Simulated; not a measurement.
# 2H-ScI2 monolayer in a perpendicular field, part 2 of 2

Wanted: the out-of-plane response of the 2H-ScI2 monolayer. A positive field points along +c.

Plane-wave DFT, PBE-D3(BJ), built-in PAW.

So far. Step 2 (Relaxation): The lattice constant a goes from 3.988 to 3.911 Å.

## 3. Single point, field 0

A sawtooth potential applies the field, turning back in the middle of the vacuum. With the dipole correction the typed value is the field outside the slab. The induced dipole is small, so the SCF threshold is tight.

The cell differs from the one that the last finished run ended in (c 38.824 → 21.801 Å).

input.yaml

```yaml
crystal:
  lattice:
    - [3.910918329, 0.0, 0.0]
    - [-1.9554591645, 3.386954625, 0.0]
    - [0.0, 0.0, 21.8010337618]
  atoms:
    - { symbol: I, position: [0.3333333333, 0.6666666667, 0.4128244605] }
    - { symbol: Sc, position: [0.0, 0.0, 0.5], spin: 0.56 }
    - { symbol: I, position: [0.3333333333, 0.6666666667, 0.5871755395] }
magnetization:
  spin_polarized: true
kpoints:
  mp_grid: { grid: [12, 12, 1] }
  band_path:
    path: [[0, 0, 0], [0.5, 0, 0], [0.33333333, 0.33333333, 0], [0, 0, 0]]
    npoints: 16
hamiltonian:
  xc: pbe
  dispersion: d3bj
scf:
  occupations: { method: fermi_dirac, width: 0.02585 }
  convergence: { dr2_threshold: 1.0e-10 }
efield:
  axis: 3
  dipole_correction: true
  ramp_position: 0.97
  ramp_width: 0.06
  amplitude: 0
output:
  dos: { projected: true, e_range: [-6, 5] }
  write_potential: true
  write_density: true
  volumetric_format: npy
  elf: true
```

Started as:

```
dft run input.yaml --threads 2 --pin off --max-ram 3072MiB --backend cpu --events-out ev --progress --plain --runs-dir out
```

Numbers of over 12 decimals in the logs are rounded to 6 here.

The program printed:

```text
[...]
Crystal: 3 atoms, lattice volume = 288.779 Å³
Basis set: ecut = 420 eV, 5725 PW (Γ)
Bands: 28, of which v1, the nominal top of the filled ones, is band 23 counted from 1 (22 counted from 0)
Symmetry: 6 space group operations
k-points: 19 of 144 (time reversal used)
[...]
Starting moments: Σ|m| = 0.56 μB on 1 of 3 sites
[...]
SCF iter   1: F=—  HF=-17165.843304 eV  |F-HF|=—  |Δ(HF+E_count)|=         —  Δρ=6.03e-3 (↑6.03e-3 ↓5.54e-3)  dr2=7.62e-1  dr2_m=3.46e-2  M=0.343 μB ∫|m|=0.357 μB  β_m=0.77  ethr=1.58e-3  p=0.000 e·Å  D=7.65e-14 V/Å  ΔV_dip=-0.00 eV  dr2_dipole=7.26e-10  V_vac-E_F(+/−)=4.65/4.65 eV  ⟨swp⟩=1.0  Hψ=7392  notcnv=0
[...]
efield: sawtooth ramp at fractional position 0.9700 (set: `efield.ramp_position`, or a place that a band, a saddle search or an elastic batch's reference lends), width 0.0600; the density the first Hamiltonian is built on has a dipole p = 0.000 e·Å; the dipole correction subtracts the counter field D = 7.65e-14 V/Å, which shifts the + side's vacuum level by -0.00 eV against the − side's; the planar-averaged density in the ramp window peaks in size at 5.9e-6 e/Å³
[...]
SCF iter   2: F=—  HF=-17165.772375 eV  |F-HF|=—  |Δ(HF+E_count)|=   7.09e-2  Δρ=3.01e-3 (↑3.01e-3 ↓2.72e-3)  dr2=1.65e-1  dr2_m=1.30e-3  M=0.423 μB ∫|m|=0.434 μB  β_m=0.40  ethr=1.58e-3  p=-0.000 e·Å  D=-3.52e-6 V/Å  ΔV_dip=0.00 eV  dr2_dipole=1.17e-11  V_vac-E_F(+/−)=4.14/4.14 eV  ⟨swp⟩=2.9  Hψ=1545  notcnv=0
density mixer auto → msr1: a metal under ldos (density of states about μ 0.69 of a free-electron gas's, 42 screened modes)
SCF iter   3: F=—  HF=-17165.780229 eV  |F-HF|=—  |Δ(HF+E_count)|=   7.85e-3  Δρ=2.35e-3 (↑1.45e-3 ↓2.35e-3)  dr2=2.50e-2  dr2_m=4.74e-3  M=0.515 μB ∫|m|=0.528 μB  β_m=0.68  ethr=3.67e-4  p=0.000 e·Å  D=2.43e-7 V/Å  ΔV_dip=-0.00 eV  dr2_dipole=4.81e-15  V_vac-E_F(+/−)=3.74/3.74 eV  ⟨swp⟩=3.6  Hψ=1769  notcnv=0  defer=15
[...]
SCF iter  14: F=-17165.818764 eV  HF=-17165.818764 eV  |F-HF|=2.55e-11  |Δ(HF+E_count)|=  6.55e-11  Δρ=3.03e-8 (↑2.38e-8 ↓3.03e-8)  dr2=2.76e-12  dr2_m=1.24e-12  M=0.990 μB ∫|m|=1.043 μB  ethr=1.00e-12  p=0.000 e·Å  D=8.68e-8 V/Å  ΔV_dip=-0.00 eV  dr2_dipole=1.72e-13  V_vac-E_F(+/−)=3.68/3.68 eV  ⟨swp⟩=8.6  Hψ=3802  notcnv=0
SCF 1 converged in 14 iterations: F = -17165.818764 eV  dr2 = 2.76e-12
[...]
NSCF: frozen V_eff on 49 k-points
efield: sawtooth ramp at fractional position 0.9700 (kept from the solve that this one continues, or follows in the run), width 0.0600; the density the first Hamiltonian is built on has a dipole p = 0.000 e·Å; the dipole correction subtracts the counter field D = 8.68e-8 V/Å, which shifts the + side's vacuum level by -0.00 eV against the − side's; the planar-averaged density in the ramp window peaks in size at 5.8e-6 e/Å³
SCF converged after 14 iterations
Magnetization: 0.9900 μB (22.9950 up, 22.0050 down)
Absolute magnetization: 1.0452 μB (∫|ρ↑−ρ↓|, with the PAW one-centre terms)
[...]
Per-site moments (μB) at R_I (Å): [(-0.000766449, 1.217427), (0.573025, 1.217427), (-0.00076644, 1.217427)]
Free energy (F): -17165.818764 eV
[...]
Internal energy: -17165.817978 eV  (E = F + TS)
E sigma→0 (E₀):  -17165.818371 eV
Entropy (-TS):   -0.000786 eV (-0.262 meV/atom)
Fermi energy:    0.624754 eV
Dipole field:    D = -0.000000 V/Å  (p = -0.000001 e·Å, saw-weighted, corrected)
Work function:   Φ+ = 3.6815 eV   Φ− = 3.6815 eV
Levels:          The Fermi level and band energies are counted from a zero that moves with the ramp; work functions are not
[...]
--- Band table (eV; the first three rows and the last of 38) ---
  k-point 0 ↑: bands = [... 19 lower, -2.1884, -1.7640, -1.7640, 0.5336, 1.6491, 1.6491, 1.8918, 1.8918, ... 1 higher]
  k-point 1 ↑: bands = [... 19 lower, -2.2096, -2.0295, -1.8560, 0.5082, 1.5795, 1.6445, 1.8604, 1.9731, ... 1 higher]
  k-point 2 ↑: bands = [... 19 lower, -2.6320, -2.2708, -2.0841, 0.3865, 1.5152, 1.6572, 1.8779, 2.1643, ... 1 higher]
  k-point 18 ↓: bands = [... 19 lower, -3.9764, -3.9015, -2.6238, 1.5051, 2.4130, 2.4519, 2.9369, 3.1203, ... 1 higher]
```

Wall time 17 s (2 threads of Intel Xeon 6975P-C (Granite Rapids), shared host); peak memory 0.76 GiB; 33 s of CPU time.

This step gave:

| Item | Value |
| --- | --- |
| energy at zero smearing | -17165.8184 eV |
| total moment | 0.9900 μB |
| site moments | -7.66e-4, 0.5730, -7.66e-4 μB |
| dipole along the normal | -6.02e-7 e·Å |
| gap along the path | 0.0684 eV |
| ionisation energy, upper face | 3.703 eV |
| electron affinity, upper face | 3.634 eV |
| gap, the smaller of path and mesh | 0.0684 eV |

Running mean over a fixed 2.8 Å (it still follows the layers) of the planar mean; the ramp of the sawtooth is left out. Table of electron's electrostatic potential energy less the Fermi level by z:

```csv
z (Å),electron's electrostatic potential energy less the Fermi level (eV)
3,3.68
4,3.68
5,3.68
6,3.62
7,2.61
8,0.0551
9,-2.62
10,-5.34
11,-5.50
12,-5.07
13,-2.08
14,0.593
15,3.03
16,3.65
17,3.68
18,3.68
```

The density of states has structure finer than the step of the table below, so its rows give means over 0.2 eV, whole bins alone (the curve runs from -6 to 1.58 eV). Peaks (eV: height): total -4.81: 7.58, -3.44: 8.36, -3.27: 27.9, 1.03: 7.81, 1.44: 10.3; up -4.81: 5.28, -3.66: 4.35, -3.30: 20.6, -0.43: 2.71, 1.03: 7.81, 1.25: 4.79; down -4.73: 4.41, -3.63: 4.77, -3.27: 24.7, 1.44: 6.41.

Table of density of states by energy, zero at the Fermi level of the run, which the smearing sets inside the gap; means over each step; values in states/eV a cell:

```
energy (eV)  total      up   down
       -5.8   1.83    1.19  0.636
       -5.6   2.88    1.67   1.21
       -5.4   4.05    2.11   1.95
       -5.2   3.80    1.34   2.46
       -5.0   3.82    2.05   1.78
       -4.8   5.35    2.68   2.67
       -4.6   2.51   0.923   1.58
       -4.4   1.88   0.930  0.946
       -4.2   1.96   0.975  0.980
       -4.0   2.25    1.15   1.10
       -3.8   2.87    1.51   1.36
       -3.6   4.52    2.30   2.21
       -3.4   7.28    4.17   3.11
       -3.2   10.1    4.01   6.08
       -3.0   3.30    1.63   1.67
       -2.8   2.13   0.953   1.17
       -2.6   1.01   0.449  0.561
       -2.4  0.372   0.150  0.222
       -2.2      0       0      0
       -2.0      0       0      0
       -1.8      0       0      0
       -1.6      0       0      0
       -1.4      0       0      0
       -1.2      0       0      0
       -1.0      0       0      0
       -0.8  0.616   0.616      0
       -0.6   1.26    1.26      0
       -0.4   1.86    1.86      0
       -0.2   1.12    1.12      0
        0.0  0.244  0.0988  0.145
        0.2   1.17       0   1.17
        0.4   1.90       0   1.90
        0.6   1.41       0   1.41
        0.8   1.01   0.741  0.268
        1.0   3.59    3.59      0
        1.2   3.05    3.05      0
        1.4   5.44    3.73   1.71
```

Projected DOS per atom over height of the atomic layer and energy from the Fermi level. Layers: I Sc I from below.

Values in states/eV, 22 rows by 3 columns, each cell a mean:
```
0.34 5.16 0.34
0.19 2.88 0.19
0.09 1.15 0.09
0.04 1.53 0.04
0.02 0.56 0.02
0.05 1.14 0.05
0.05 1.16 0.05
0.00 0.07 0.00
0.00 0.00 0.00
0.00 0.00 0.00
0.00 0.00 0.00
0.12 0.04 0.12
0.66 0.22 0.66
1.78 0.42 1.78
3.39 0.74 3.39
1.47 0.36 1.47
0.93 0.22 0.93
0.86 0.18 0.86
2.04 0.51 2.04
1.70 0.45 1.70
1.45 0.61 1.45
0.63 0.30 0.63
```
Columns: height of the atomic layer (Å) from 9 to 12.8; rows upwards: energy from the Fermi level (eV) from -5.96 to 1.6.

Projected DOS per atom, spin up over height of the atomic layer and energy from the Fermi level. Layers: I Sc I from below.

Ten even steps from '_' (0.00 states/eV) to '@' (3.26 states/eV), each cell a mean:
```
__@@__
__%%__
__::__
______
______
__--__
__--__
______
______
______
______
______
______
::__::
++..++
::__::
..__..
..__..
::__::
::__::
::..::
..__..
```
Columns: height of the atomic layer (Å) from 9 to 12.8; rows upwards: energy from the Fermi level (eV) from -5.96 to 1.6.

Projected DOS per atom, spin down over height of the atomic layer and energy from the Fermi level. Layers: I Sc I from below.

Ten even steps from '_' (0.00 states/eV) to '@' (1.90 states/eV), each cell a mean:
```
__@@__
______
__::__
__%%__
__::__
______
______
______
______
______
______
______
::__::
==..==
%%..%%
--__--
::__::
::__::
++..++
++..++
--..--
..__..
```
Columns: height of the atomic layer (Å) from 9 to 12.8; rows upwards: energy from the Fermi level (eV) from -5.96 to 1.6.

Deep bands are left out, so band numbers here count from the lowest band kept and differ from the log's. Electronic bands along the path, in eV, zero at the Fermi level of the run, which the smearing sets inside the gap; # counts the bands kept:

```csv
point,up #7,up #8,up #9,up #10,down #7,down #8,down #9,down #10
Γ,-0.09,1.02,1.02,1.27,0.66,1.50,1.50,1.60
halfway,-0.47,0.96,1.10,1.38,0.39,1.58,1.62,1.72
M,-0.85,1.42,1.43,1.81,0.05,2.05,2.07,2.21
halfway,-0.42,1.20,1.58,1.75,0.47,1.97,1.99,2.24
K,-0.02,0.92,1.60,1.71,0.88,1.79,1.83,2.31
halfway,-0.41,0.85,1.27,1.39,0.46,1.45,1.63,1.94
Γ,-0.09,1.02,1.02,1.27,0.66,1.50,1.50,1.60
```

Spin density in the ca plane at fractional y = 0.667, with atoms of I within 0.2 Å of it.

Ten even steps from '0' (-0.006 e/Å³) to '9' (0.062 e/Å³), each cell a mean:
```
00000000000000000011112478521111000000000000
00000000000000000011112489631111000000000000
00000000000000000001112368521111000000000000
00000000000000000000011245321000000000000000
00000000000000001100000122210000111000000000
00000000000000011111000011100001111000000000
00000000000000011111100000000010111100000000
00000000000000011110000011100001111000000000
00000000000000001100001123210000111000000000
00000000000000000000011345421100000000000000
```
Columns run along c (16.0 Å, from fractional 0.09 to 0.82 of the cell), rows up along a (3.9 Å). Atoms in or near the plane, at fractional coordinates: I at (0.41, 0.33), I at (0.59, 0.33).

ELF in the ca plane at fractional y = 0.667, with atoms of I within 0.2 Å of it. It is the smooth field of the valence electrons, not physical close to the nuclei.

Ten even steps from '0' (0.00) to '9' (0.80), each cell a mean:
```
00000000000000001234442111113444321000000000
00000000000000000001110011101111000000000000
00000000000000012345553111124555421000000000
00000000000000247898898411268888986310000000
00000000000002479987778721588777898631000000
00000000000013699863357731576424899742000000
00000000000013699853347731576343799852000000
00000000000013689974367731587435899742000000
00000000000002479987788621488778998631000000
00000000000000146888887311258888875210000000
```
Columns run along c (16.0 Å, from fractional 0.09 to 0.82 of the cell), rows up along a (3.9 Å). Atoms in or near the plane, at fractional coordinates: I at (0.41, 0.33), I at (0.59, 0.33).

Valence density in the ca plane at fractional y = 0.667, with atoms of I within 0.2 Å of it. It is the smooth field of the valence electrons, not physical close to the nuclei.

Ten steps, logarithmic in the rise over the least value, from '0' (0 e/Å³) to '9' (17 e/Å³), each cell a mean:
```
00000000000000000001111111111111000000000000
00000000000000000000000111100000000000000000
00000000000000000001111111111111000000000000
00000000000000000122221111112222110000000000
00000000000000001234532111123454310000000000
00000000000000001368863211124797421000000000
00000000000000002379974211135998521000000000
00000000000000001358863211124787421000000000
00000000000000001234432111123443210000000000
00000000000000000112221111112222100000000000
```
Columns run along c (16.0 Å, from fractional 0.09 to 0.82 of the cell), rows up along a (3.9 Å). Atoms in or near the plane, at fractional coordinates: I at (0.41, 0.33), I at (0.59, 0.33).

The gap is 0.07 eV, with the valence edge 3.70 eV and the conduction edge 3.63 eV under the upper vacuum level. Spin-orbit coupling, left out in this run, matters for the bands of elements this heavy.

## 4. Single point, field 0.1 V/Å

Edit input.yaml of step 3 so:

```diff
@@ -27,5 +27,4 @@
   ramp_width: 0.06
-  amplitude: 0
+  amplitude: 0.1
 output:
-  dos: { projected: true, e_range: [-6, 5] }
   write_potential: true
@@ -33,2 +32 @@
   volumetric_format: npy
-  elf: true
```

The program printed:

```text
[...]
Crystal: 3 atoms, lattice volume = 288.779 Å³
Basis set: ecut = 420 eV, 5725 PW (Γ)
Bands: 28, of which v1, the nominal top of the filled ones, is band 23 counted from 1 (22 counted from 0)
Symmetry: 6 space group operations
k-points: 19 of 144 (time reversal used)
[...]
Starting moments: Σ|m| = 0.56 μB on 1 of 3 sites
[...]
k-point 1 ↑: bands = [... 19 lower, -2.2111, -2.0294, -1.8556, 0.5076, 1.5788, 1.6440, 1.8598, 1.9726, ... 1 higher]
  k-point 2 ↑: bands = [... 19 lower, -2.6321, -2.2731, -2.0828, 0.3860, 1.5143, 1.6567, 1.8773, 2.1638, ... 1 higher]
  k-point 18 ↓: bands = [... 19 lower, -3.9774, -3.9014, -2.6239, 1.5046, 2.4125, 2.4513, 2.9362, 3.1198, ... 1 higher]
[key lines of the parts left out:]
SCF converged after 14 iterations
Magnetization: 0.9900 μB (22.9950 up, 22.0050 down)
Free energy (F): -17165.820922 eV
Fermi energy:    0.624198 eV
Dipole field:    D = 0.027043 V/Å  (p = 0.043157 e·Å, saw-weighted, corrected)
```

The job ended after 17 s (2 threads; peak memory 0.76 GiB; 33 s of CPU time).

The dipole is 0.0432 e·Å, and the gap 0.068 eV.

## 5. Atoms held, field -0.1 V/Å

Edit input.yaml of step 4 so:

```diff
@@ -27,3 +27,3 @@
   ramp_width: 0.06
-  amplitude: 0.1
+  amplitude: -0.1
 output:
```

The program printed:

```text
[...]
Crystal: 3 atoms, lattice volume = 288.779 Å³
Basis set: ecut = 420 eV, 5725 PW (Γ)
Bands: 28, of which v1, the nominal top of the filled ones, is band 23 counted from 1 (22 counted from 0)
Symmetry: 6 space group operations
k-points: 19 of 144 (time reversal used)
[...]
Starting moments: Σ|m| = 0.56 μB on 1 of 3 sites
[...]
k-point 1 ↑: bands = [... 19 lower, -2.2111, -2.0294, -1.8556, 0.5076, 1.5788, 1.6440, 1.8598, 1.9726, ... 1 higher]
  k-point 2 ↑: bands = [... 19 lower, -2.6321, -2.2731, -2.0828, 0.3860, 1.5143, 1.6567, 1.8773, 2.1638, ... 1 higher]
  k-point 18 ↓: bands = [... 19 lower, -3.9774, -3.9014, -2.6239, 1.5046, 2.4125, 2.4513, 2.9362, 3.1198, ... 1 higher]
[key lines of the parts left out:]
SCF converged after 14 iterations
Magnetization: 0.9900 μB (22.9950 up, 22.0050 down)
Free energy (F): -17165.820922 eV
Fermi energy:    0.624197 eV
Dipole field:    D = -0.027043 V/Å  (p = -0.043157 e·Å, saw-weighted, corrected)
```

Elapsed: 17 s, on 2 threads; peak memory 0.76 GiB.

The dipole is -0.0432 e·Å, and the gap 0.068 eV.

## 6. Response, atoms held

This step: plane-wave DFT, PBE-D3(BJ), built-in PAW; response to a field along the normal, atoms held.

The dipoles give the slope, and the difference of two potentials shows where the field is screened.

Numbers from this step:

| Item | Value |
| --- | --- |
| equivalent conductor thickness p/(ε₀AE) | 5.896 Å |
| distance between the outer atoms | 3.801 Å |

The dipole of the cell by applied field:

```csv
applied field (V/Å),dipole of the cell (e·Å)
-0.1000,-0.0432
0.0000,-6.0e-7
0.1000,0.0432
```

The total moment stays at 0.990 μB for applied field from -0.1 to 0.1 V/Å.

Local field over the applied field, running mean. From the potentials at -0.1 and 0.1 V/Å; running mean over 2.5 Å. Local field over applied field against z:

z (Å), local field over applied field and a bar from the least value:
```
      4.5      0.998 ##############################
      5.0      0.994 ##############################
      5.5      0.983 #############################
      6.0      0.955 #############################
      6.5      0.889 ##########################
      7.0      0.766 ######################
      7.5      0.603 #################
      8.0      0.426 ###########
      8.5      0.260 #####
      9.0      0.143 #
      9.5      0.105 
     10.0      0.113 
     10.5      0.131 #
     11.0      0.135 #
     11.5      0.125 #
     12.0      0.107 
     12.5      0.111 
     13.0      0.181 ###
     13.5      0.323 #######
     14.0      0.497 #############
     14.5      0.671 ###################
     15.0      0.821 ########################
     15.5      0.921 ###########################
     16.0      0.970 #############################
     16.5      0.989 ##############################
     17.0      0.996 ##############################
     17.5      0.999 ##############################
```

Electrons, planar mean, per unit field. Induced electron density against z:

```csv
z (Å),induced electron density (e/Å³ per V/Å)
4.07,3.5e-6
4.51,8.8e-6
4.80,1.6e-5
5.23,4.2e-5
5.52,7.8e-5
5.96,1.9e-4
6.25,3.5e-4
6.69,8.1e-4
6.98,0.00136
7.41,0.00260
7.70,0.00337
8.14,0.00288
8.43,0.0015
8.87,0.00120
9.30,1.9e-4
9.59,-2.8e-5
10.03,-0.00150
10.32,-0.00127
10.76,-8.3e-5
11.05,8.3e-5
11.48,0.00127
11.77,0.00150
12.21,2.8e-5
12.50,-1.9e-4
12.94,-0.00120
13.37,-0.0015
13.66,-0.00288
14.10,-0.00337
14.39,-0.00260
14.82,-0.00136
15.12,-8.1e-4
15.55,-3.5e-4
15.84,-1.9e-4
16.28,-7.8e-5
16.57,-4.2e-5
17.00,-1.6e-5
17.30,-8.8e-6
17.73,-3.5e-6
```

By hand: between -0.1 and 0.1 V/Å the dipole changes by 0.08631 e·Å, a slope of 0.4316 e·Å²/V. A perfect conductor of thickness t has p = ε₀AEt, so t = 180.95 × 0.4316 / 13.246 = 5.90 Å (e/ε₀ = 180.95 V·Å, A in Å²).

The induced dipole is that of a conductor 5.90 Å thick.

## 7. Outcome

| Property | Result |
| --- | --- |
| gap without field | 0.0684 eV |
| ionisation energy, upper face | 3.70 eV |
| electron affinity, upper face | 3.63 eV |
| equivalent conductor thickness, atoms held | 5.90 Å |

**Reading.** The induced dipole equals that of a perfect conductor 5.90 Å thick, while the outer atoms lie 3.80 Å apart; an out-of-plane ε follows only once a thickness t is chosen, by 1 − 1/ε = 5.90 Å / t. The gap stays within 0.01 eV of 0.07 eV over the fields run, up to 0.1 V/Å in size. Semilocal functionals give gaps that are too small, and excitons are not included. The magnetic order is the one reached from the typed start; other orders were not compared. Spin-orbit coupling is left out, which matters for the bands of elements this heavy.

[Logs are printed without paths, hosts, clocks, repeated set-up lines and the standing remarks that a program may print on its own settings, such as how far it seeks lower states.]

[Hosts, paths, dates, database ids (printed as entryN), source tags and the programs' standing remarks are cut or masked in the printed files.]

[Maps of the electrostatic potential energy from the program leave out the sawtooth potential of an applied field or a dipole correction, so their vacuum need not be flat; planar profiles and work functions include it.]

[The density of states shown here was stored with 400 of the rows of the run's finer table, so its peaks can read low, often by over a quarter, or be missed, and its means over a window can be off by a tenth or more.]
